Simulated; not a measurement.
## Ba2Ge (model cell, started as cuprite): following an unstable mode

Which phase does Ba2Ge (model cell, started as cuprite) fall into along its unstable mode, and how much energy does it gain?

Method: DFT PBEsol, scalar-relativistic, plane waves, PAW.

This is a report of a sequence of runs, with most program output left out.

The structure was built from a prototype and need not be the compound's stable phase.

## Step 1: Starting point

Symmetry: Pn-3m, No. 224, cubic system. The conventional cell has a = 7.104 Å, b = 7.104 Å, c = 7.104 Å, α = 90.00°, β = 90.00°, γ = 90.00°. Ge has 4 Ba at 3.08 Å nearest. Nearest to Ba lie 2 Ge at 3.08 Å. Farther neighbours are not listed.

## Step 2: Response at finite wavevector

The cell comes from relaxations at this level that are not shown. Stability and thermal properties need the whole zone. Linear response on a 2×2×2 q mesh gives force constants as far as a supercell of that size would.

Input file input.yaml:

```yaml
crystal:
  lattice:
    - [7.1039125546, 0.0, 0.0]
    - [0.0, 7.1039125546, 0.0]
    - [0.0, 0.0, 7.1039125546]
  atoms:
    - { symbol: Ge, position: [0.0, 0.0, 0.0] }
    - { symbol: Ge, position: [0.5, 0.5, 0.5] }
    - { symbol: Ba, position: [0.25, 0.25, 0.25] }
    - { symbol: Ba, position: [0.75, 0.75, 0.25] }
    - { symbol: Ba, position: [0.75, 0.25, 0.75] }
    - { symbol: Ba, position: [0.25, 0.75, 0.75] }
kpoints:
  mp_grid: { grid: [6, 6, 6] }
hamiltonian:
  xc: pbesol
scf:
  occupations: { method: methfessel_paxton, width: 0.2 }
output:
  eigenvalues: true
phonons:
  method: dfpt
  qmesh: [2, 2, 2]
  temperatures: { t_max: 1000, t_step: 50 }
  qpath:
    path:
      - [[0.0, 0.0, 0.0], [0.0, 0.5, 0.0], [0.5, 0.5, 0.0], [0.0, 0.0, 0.0], [0.5, 0.5, 0.5], [0.0, 0.5, 0.0]]
      - [[0.5, 0.5, 0.5], [0.5, 0.5, 0.0]]
    npoints: 10
```

Launch:

```
$ dft run input.yaml --threads 8 --pin off --max-ram 14336MiB --backend cpu --events-out ev --progress --plain --runs-dir out
```

It took 3.3 min on 8 threads of Arm Neoverse V2, shared host; peak memory 4.8 GiB.

This step gave:

```yaml
volume_per_atom: 59.75 Å³
gap_on_the_k_mesh: 0 eV
sum_rule_residual_before_enforcement: 6.89e-5 eV/Å²
lowest_frequency_on_the_path: -62.05 cm⁻¹
point_group: m-3m
highest_frequency_on_the_path_or_at_a_solved_wavevector: 155.2 cm⁻¹
highest_optical_mode_at_the_zone_centre_no_lo_to_term: 153.3 cm⁻¹
lowest_optical_zone_centre_mode: -62.05 cm⁻¹
lowest_mode_on_the_q_mesh_acoustic_modes_at_gamma_apart: -62.05 cm⁻¹
```

Frequencies (cm⁻¹) solved at each irreducible wavevector; negative means imaginary. Frequencies by wavevector, by row:

| q in reciprocal lattice units | star | mode 1 | mode 2 | mode 3 | mode 4 | mode 16 | mode 17 | mode 18 |
| --- | --- | --- | --- | --- | --- | --- | --- | --- |
| 0 0 0 | 1 | -62 | -62 | -62 | 0 | 153.3 | 153.3 | 153.3 |
| 0 0 -0.5 | 3 | -40.5 | -40.5 | -24.2 | -24.2 | 133.1 | 155.2 | 155.2 |
| 0 -0.5 -0.5 | 3 | -35.4 | -35.4 | -34.9 | -34.9 | 136.2 | 153.7 | 153.7 |
| -0.5 -0.5 -0.5 | 1 | -40.8 | -40.8 | -30.9 | -30.9 | 154.9 | 154.9 | 154.9 |

Interpolated from a 2×2×2 q mesh. The phonon branches at the labelled points (cm⁻¹):

| point | branch 1 | branch 2 | branch 3 | branch 4 | branch 15 | branch 16 | branch 17 | branch 18 |
| --- | --- | --- | --- | --- | --- | --- | --- | --- |
| Γ | -62 | -62 | -62 | 0 | 111 | 153 | 153 | 153 |
| halfway | -54 | -54 | -52 | -5 | 121 | 147 | 154 | 154 |
| X | -41 | -41 | -24 | -24 | 133 | 133 | 155 | 155 |
| halfway | -39 | -39 | -34 | -34 | 135 | 135 | 154 | 154 |
| M | -35 | -35 | -35 | -35 | 136 | 136 | 154 | 154 |
| halfway | -55 | -48 | -38 | -21 | 126 | 145 | 153 | 154 |
| Γ | -62 | -62 | -62 | 0 | 111 | 153 | 153 | 153 |
| halfway | -49 | -49 | -22 | -22 | 125 | 146 | 154 | 154 |
| R | -41 | -41 | -31 | -31 | 108 | 155 | 155 | 155 |
| halfway | -42 | -40 | -31 | -29 | 126 | 145 | 154 | 155 |
| X | -41 | -41 | -24 | -24 | 133 | 133 | 155 | 155 |
| jump to R | -41 | -41 | -31 | -31 | 108 | 155 | 155 | 155 |
| halfway | -39 | -38 | -33 | -33 | 121 | 149 | 154 | 154 |
| M | -35 | -35 | -35 | -35 | 136 | 136 | 154 | 154 |

Symmetry leaves 4 wavevectors to solve. The lowest mode among them, the acoustic zeros apart, lies at Γ and is imaginary, 62.0i cm⁻¹, so the energy falls along it.

## Step 3: The mode frozen in, largest atomic shift 0 Å

The mode followed lies at q = (-0.5, -0.5, -0.5) with frequency 40.8i cm⁻¹ and is 2-fold degenerate, one of the unstable modes though not the softest. At small amplitude the distorted cell has space group no. 141 by a symmetry search on the positions. The undistorted cell that holds it gives the zero of energy on the same k mesh.

System of this step: Ba2Ge (model cell, started as cuprite). Symmetry: Pn-3m, No. 224, cubic system. Conventional cell: a = 7.104 Å, b = 7.104 Å, c = 7.104 Å, α = 90.00°, β = 90.00°, γ = 90.00°. Ge has 4 Ba at 3.08 Å nearest. Nearest to Ba lie 2 Ge at 3.08 Å. Farther neighbours are not listed.

Input file input.yaml:

```yaml
crystal:
  lattice:
    - [7.1039125546, 7.1039125546, 0.0]
    - [7.1039125546, 0.0, 7.1039125546]
    - [7.1039125546, 0.0, -7.1039125546]
  atoms:
    - { symbol: Ge, position: [0.0, 0.0, 0.0] }
    - { symbol: Ge, position: [0.0, 0.5, 0.5] }
    - { symbol: Ge, position: [0.5, 0.25, 0.75] }
    - { symbol: Ge, position: [0.5, 0.75, 0.25] }
    - { symbol: Ba, position: [0.25, 0.125, 0.875] }
    - { symbol: Ba, position: [0.25, 0.625, 0.375] }
    - { symbol: Ba, position: [0.75, 0.125, 0.875] }
    - { symbol: Ba, position: [0.75, 0.625, 0.375] }
    - { symbol: Ba, position: [0.25, 0.625, 0.875] }
    - { symbol: Ba, position: [0.25, 0.125, 0.375] }
    - { symbol: Ba, position: [0.75, 0.125, 0.375] }
    - { symbol: Ba, position: [0.75, 0.625, 0.875] }
kpoints:
  mp_grid: { grid: [6, 6, 6] }
hamiltonian:
  xc: pbesol
scf:
  occupations: { method: methfessel_paxton, width: 0.2 }
output:
  forces: true
  stress: true
  eigenvalues: true
```

The job ended after 7.1 s (8 threads; peak memory 3.1 GiB).

Numbers from this step:

* pressure: 0.007649 GPa
* energy from the undistorted cell: 0 meV/atom

The run ends at a pressure of 0.01 GPa.

## Step 4: The mode frozen in, largest atomic shift 0.6 Å

The atoms are moved along the unstable eigenvector, the largest shift by 0.6 Å, with the cell fixed.

Input file input.yaml:

```yaml
crystal:
  lattice:
    - [7.1039125546, 7.1039125546, 0.0]
    - [7.1039125546, 0.0, 7.1039125546]
    - [7.1039125546, 0.0, -7.1039125546]
  atoms:
    - { symbol: Ge, position: [0.0, 0.0, 0.0] }
    - { symbol: Ge, position: [0.0, 0.5, 0.5] }
    - { symbol: Ge, position: [0.5, 0.25, 0.75] }
    - { symbol: Ge, position: [0.5, 0.75, 0.25] }
    - { symbol: Ba, position: [0.1810382913, 0.1939617087, 0.9094808544] }
    - { symbol: Ba, position: [0.3189617087, 0.5560382913, 0.3405191456] }
    - { symbol: Ba, position: [0.8189617087, 0.0905191456, 0.8060382913] }
    - { symbol: Ba, position: [0.6810382913, 0.6594808544, 0.4439617087] }
    - { symbol: Ba, position: [0.1810382913, 0.625, 0.9094808544] }
    - { symbol: Ba, position: [0.3189617087, 0.125, 0.3405191456] }
    - { symbol: Ba, position: [0.8189617087, 0.0905191456, 0.375] }
    - { symbol: Ba, position: [0.6810382913, 0.6594808544, 0.875] }
kpoints:
  mp_grid: { grid: [6, 6, 6] }
hamiltonian:
  xc: pbesol
scf:
  occupations: { method: methfessel_paxton, width: 0.2 }
output:
  forces: true
  stress: true
  eigenvalues: true
```

The job ended after 15 s (8 threads; peak memory 3.5 GiB; 2 min of CPU time).

This step gave:

```yaml
pressure: -0.8989 GPa
energy_from_the_undistorted_cell: -69.89 meV/atom
```

The energy, extrapolated to zero smearing, is -69.89 meV/atom against the undistorted cell.

The run ends at a pressure of -0.90 GPa, with forces up to 0.22 eV/Å.

## Step 5: Energy along the mode, all amplitudes (two of the runs are shown above)

An imaginary frequency means negative curvature, so the energy should fall and then rise again as anharmonic terms take over.

This step gave:

- depth at the lowest point sampled: 69.89 meV/atom
- largest atomic shift at that point: 0.6 Å

The energy from the parent by largest atomic shift:

| largest atomic shift (Å) | energy from the parent (meV/atom) |
| --- | --- |
| 0.000 | 0 |
| 0.040 | -0.468 |
| 0.080 | -1.86 |
| 0.140 | -5.60 |
| 0.220 | -13.3 |
| 0.320 | -26.3 |
| 0.450 | -46.4 |
| 0.600 | -69.9 |

Displacement at unit largest shift by atom:

| atom | x (Å) | y (Å) | z (Å) | size |
| --- | --- | --- | --- | --- |
| Ge1 | 0.000 | 0.000 | 0.000 | 0.000 |
| Ge2 | 0.000 | 0.000 | 0.000 | 0.000 |
| Ge3 | 0.000 | 0.000 | 0.000 | 0.000 |
| Ge4 | 0.000 | 0.000 | 0.000 | 0.000 |
| Ba5 | 0.408 | -0.816 | 0.408 | 0.999 |
| Ba6 | -0.408 | 0.816 | -0.408 | 0.999 |
| Ba7 | -0.408 | 0.816 | 0.408 | 0.999 |
| Ba8 | 0.408 | -0.816 | -0.408 | 0.999 |
| Ba9 | -0.408 | -0.816 | -0.408 | 0.999 |
| Ba10 | 0.408 | 0.816 | 0.408 | 0.999 |
| Ba11 | 0.408 | 0.816 | -0.408 | 0.999 |
| Ba12 | -0.408 | -0.816 | 0.408 | 0.999 |

The lowest of the steps tried is the last one, at 0.6 Å, 69.9 meV/atom below the parent; the bottom of the well need not coincide with a step.

## Step 6: Relaxation from the frozen mode

Starting from the lowest point found, all atoms and the cell are let go, so that strain and other modes of the same symmetry can join in.

Changes to input.yaml since step 4:

```diff
@@ -28 +28,10 @@
   eigenvalues: true
+  write_density: true
+  write_potential: true
+  elf: true
+  volumetric_format: npy
+relax:
+  adjacent_minimum: "off"
+  f_tol: 0.002
+  max_steps: 120
+  cell: { stress_tol: 0.03 }
```

It took 4.5 min on 8 threads; peak memory 3.7 GiB; 35 min of CPU time.

The steps of the relaxation:

| step | energy less that of the first step (eV) | largest force component (eV/Å) | pressure (GPa) | volume (Å³) |
| --- | --- | --- | --- | --- |
| 1 | 0.0000 | 0.1962 | -0.90 | 717.01 |
| 2 | -0.5727 | 0.2330 | -0.64 | 674.81 |
| 3 | -1.1288 | 0.2343 | -0.35 | 637.68 |
| 4 | -1.7349 | 0.2974 | -0.22 | 610.08 |
| 5 | -2.3796 | 0.3240 | -0.22 | 587.85 |
| 6 | -2.7968 | 0.1771 | 0.07 | 566.97 |
| 7 | -2.5179 | 0.4491 | 0.84 | 545.65 |
| 8 | -2.8329 | 0.0240 | -0.49 | 586.12 |
| 9 | -2.8414 | 0.0928 | 0.26 | 556.30 |
| 10 | -2.8625 | 0.0023 | 0.04 | 566.11 |
| 11 | -2.8627 | 0.0027 | -0.01 | 567.31 |
| 12 | -2.8627 | 0.0022 | 0.00 | 567.22 |
| 13 | -2.8627 | 0.0003 | 0.00 | 567.24 |
| 14* | -2.8600 | 0.0003 | 0.00 | 567.24 |

Relaxation steps marked * repeat the geometry before them on a plane-wave basis chosen anew for their cell, so energy and pressure can jump there. Relaxation step 7 was tried and not accepted.

Forces are held to the 16 operations that the run works with; a distortion that breaks them can't arise in this run.

| cell as run | before | after | change |
| --- | --- | --- | --- |
| a (Å) | 10.046 | 9.074 | -9.7 % |
| b (Å) | 10.046 | 9.949 | -1.0 % |
| c (Å) | 10.046 | 9.949 | -1.0 % |
| β (°) | 60.00 | 56.76 | -5.4 % |
| γ (°) | 60.00 | 56.76 | -5.4 % |
| volume (Å³/atom) | 59.75 | 47.27 | -20.9 % |

The atoms that moved most (Å, as changes of fractional coordinates times the final cell):

| atom | dx | dy | dz | length |
| --- | --- | --- | --- | --- |
| Ba5 | 0.282 | -0.750 | 0.282 | 0.850 |
| Ba6 | -0.282 | 0.750 | -0.282 | 0.850 |
| Ba12 | -0.282 | -0.750 | 0.282 | 0.850 |
| Ba8 | 0.282 | -0.750 | -0.282 | 0.850 |
| Ba10 | 0.282 | 0.750 | 0.282 | 0.850 |
| Ba9 | -0.282 | -0.750 | -0.282 | 0.850 |
| Ba7 | -0.282 | 0.750 | 0.282 | 0.850 |
| Ba11 | 0.282 | 0.750 | -0.282 | 0.850 |

Final coordinates:

```xyz
12
Lattice="7.0348 5.7309 0.0000 7.0348 0.0000 7.0348 7.0348 0.0000 -7.0348" Properties=species:S:1:pos:R:3 pbc="T T T"
Ge    0.0000    0.0000    0.0000
Ge    7.0348    0.0000    0.0000
Ge   10.5523    2.8655   -3.5174
Ge   10.5523    2.8655    3.5174
Ba    9.3186    0.2873   -4.7511
Ba    8.2685    2.5781    1.2337
Ba   11.7860    5.4436   -4.7511
Ba   12.8360    3.1528    1.2337
Ba   11.7860    0.2873   -2.2837
Ba    5.8012    2.5781   -1.2337
Ba    9.3186    5.4436   -2.2837
Ba   15.3034    3.1528   -1.2337
```

Numbers from this step:

```
pressure        : -1.55e-4 GPa
volume per atom : 47.27 Å³
```

Electrostatic potential energy in the ac plane of the conventional cell at fractional y = 0.000, with atoms of Ge and Ba within 0.2 Å of it. With pseudopotentials it is smooth inside the atoms' cores, unlike the true potential.

Ten even steps from '0' (-38 eV) to '9' (10 eV), each cell a mean:
```
1258986311147888621125899731
5689998765678999875568899975
9999998888899999998888999999
9998888899999888999988888899
9875435789986334799986434689
8751001478973001589852001368
8730000268973112589841000268
8852001479997556899862001378
9886445789999999999986545789
8888888899999999999998888888
3479999999999999999999999863
0158999999998888999999999730
1258999999998888899999999731
5689999999999889999999999975
8999999999999999999999999999
9999999999999888999999999999
8899999999986334799999999988
8889999999973001589999999988
8899999999973112589999999998
9999999999987556899999999999
9999998877888889887788999999
8899987532368998743246899998
3479985100036887410003789863
0158984100026887400002689730
```
Columns run along a (9.9 Å; values clipped at the 3rd and 97th percentile), rows up along c (11.5 Å), edges of the conventional cell, whose origin can differ from the input's. Atoms in or near the plane, at fractional coordinates: Ge at (0.50, 0.75), Ge at (0.50, 0.25), Ge at (0.00, 0.50), Ge at (0.00, 0.00), Ba at (0.18, 0.72), Ba at (0.32, 0.03), Ba at (0.82, 0.72), Ba at (0.68, 0.03).

Valence density in the ac plane of the conventional cell at fractional y = 0.000, with atoms of Ge and Ba within 0.2 Å of it. It is the smooth field of the valence electrons, not physical close to the nuclei.

Ten steps, logarithmic in the rise over the least value, from '_' (0 e/Å³) to '@' (32 e/Å³), each cell a mean:
```
%%++::..____..--------::..______::--------::..____..--##
::::..________..::::....__________..::::....______....::
..____________________________________________________..
__________..____________........______________..________
____..::::::::..______..::====--..______..::::::::..____
__..::--------::..__....==%%@@**::..____::----------..__
__..::--::..----..____..--##%%++::..__..::--::..----::__
__..::--------::..____....::::::..______..--------::..__
____....::::::..__________....____________..::::::....__
......____________________________________________......
==--..____________________________________________..::==
@@**::..__________________________________________..==%%
%%++::..__________________________________________..--##
--::..____________________________________________....::
....__________________________________________________..
________________________........________________________
______________________..::====--..______________________
______________________..==%%@@**::..____________________
______________________..--##%%++::..____________________
______________________....::--::..______________________
________________........................________________
....________..::----::::..______..::----::..________....
==--....____::----::----..____..::--::::--::..____..::==
@@**::..__..::--::..----::____..::--::..----..__....==%%
```
Columns run along a (9.9 Å), rows up along c (11.5 Å), edges of the conventional cell, whose origin can differ from the input's. Atoms in or near the plane, at fractional coordinates: Ge at (0.50, 0.75), Ge at (0.50, 0.25), Ge at (0.00, 0.50), Ge at (0.00, 0.00), Ba at (0.18, 0.72), Ba at (0.32, 0.03), Ba at (0.82, 0.72), Ba at (0.68, 0.03).

ELF in the ac plane of the conventional cell at fractional y = 0.000, with atoms of Ge and Ba within 0.2 Å of it. It is the smooth field of the valence electrons, not physical close to the nuclei.

Values, 13 rows by 16 columns, each cell a mean:
```
0.24 0.50 0.40 0.34 0.74 0.71 0.62 0.23 0.16 0.53 0.70 0.76 0.47 0.30 0.54 0.30
0.52 0.39 0.23 0.14 0.15 0.21 0.32 0.48 0.51 0.37 0.23 0.16 0.13 0.20 0.35 0.50
0.16 0.49 0.70 0.74 0.45 0.30 0.55 0.32 0.27 0.51 0.40 0.32 0.73 0.71 0.58 0.22
0.22 0.79 0.30 0.38 0.68 0.29 0.50 0.21 0.16 0.45 0.36 0.53 0.57 0.17 0.76 0.39
0.38 0.46 0.66 0.75 0.43 0.24 0.60 0.58 0.56 0.62 0.34 0.30 0.72 0.69 0.52 0.36
0.45 0.48 0.30 0.15 0.08 0.15 0.24 0.22 0.22 0.24 0.18 0.08 0.13 0.25 0.45 0.48
0.10 0.41 0.56 0.40 0.18 0.06 0.04 0.05 0.06 0.04 0.05 0.14 0.34 0.54 0.48 0.16
0.56 0.64 0.58 0.35 0.19 0.18 0.22 0.25 0.25 0.23 0.19 0.18 0.30 0.52 0.64 0.58
0.29 0.26 0.21 0.18 0.29 0.51 0.65 0.60 0.58 0.64 0.57 0.34 0.20 0.20 0.25 0.28
0.06 0.04 0.05 0.14 0.35 0.55 0.49 0.17 0.12 0.41 0.57 0.41 0.19 0.06 0.04 0.05
0.20 0.21 0.17 0.08 0.12 0.26 0.45 0.45 0.42 0.48 0.32 0.15 0.08 0.14 0.21 0.20
0.56 0.62 0.34 0.27 0.69 0.67 0.50 0.39 0.40 0.44 0.64 0.72 0.40 0.23 0.59 0.58
0.17 0.46 0.36 0.53 0.58 0.18 0.75 0.38 0.22 0.78 0.31 0.38 0.68 0.29 0.51 0.23
```
Columns run along a (9.9 Å), rows up along c (11.5 Å), edges of the conventional cell, whose origin can differ from the input's. Atoms in or near the plane, at fractional coordinates: Ge at (0.50, 0.75), Ge at (0.50, 0.25), Ge at (0.00, 0.50), Ge at (0.00, 0.00), Ba at (0.18, 0.72), Ba at (0.32, 0.03), Ba at (0.82, 0.72), Ba at (0.68, 0.03).

The distorted start has space group I4_1/amd; the relaxation ends in I4_1/amd.

## Step 7: What came out

```json
{"unstable mode of the parent": "q = (-0.5, -0.5, -0.5), 41i cm⁻¹", "depth at the lowest point sampled": "69.9 meV/atom", "largest atomic shift at that point": "0.6 Å", "space group reached (within 0.01 Å)": "I4_1/amd", "energy gained over the parent (first relaxation, on the mesh of the frozen mode)": "309 meV/atom", "volume per atom, phase reached": "47.3 Å³"}
```

What this shows: Along this mode the structure falls into I4_1/amd, 309 meV/atom below the parent. At the parent's cell the well is 69.89 meV/atom deep on the steps tried, with its lowest point at a shift of 0.6 Å. That is the last step tried, so the steps alone don't bracket the bottom of the well. Relaxing atoms and cell changes the gain by +239.56 meV/atom against the lowest step (energies at zero smearing). Most of the total comes from this relaxation. The modes of the phase reached were not computed on this path. Of the 6 patterns followed to their end from this parent, this one ends 297 meV/atom above the lowest, Fm-3m. Each path keeps the symmetry of its pattern, so a lower phase may lie along a pattern not tried. With no gap, or one that is small against the smearing, the frequencies hang on the k mesh and the smearing, most of all near Kohn anomalies. The volume moved by more than a tenth on the k mesh of the start, so the energy gain is rough. Spin-orbit coupling is left out, which can matter for the heavy elements here. The starting cell was built on a prototype and not taken from a measurement, so the phase need not exist.

[Logs are printed without paths, hosts, clocks, repeated set-up lines and the standing remarks that a program may print on its own settings, such as how far it seeks lower states.]

[Hosts, paths, dates, database ids (printed as entryN), source tags and the programs' standing remarks are cut or masked in the printed files.]
